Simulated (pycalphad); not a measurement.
Computed with pycalphad from the COST 507 light-alloy database (1999), at 1 atm. The database dates from 1999; later assessments differ in places, in temperatures and in the compounds included. Amounts are mole fractions of atoms.

Q: Give the equilibrium state of Sn-0.2985Al (wt.%) at 187 °C.

A: bct (Sn), fraction 0.993, with 0.13 Al wt.%; fcc, fraction 0.007, with 99.99 Al wt.%.
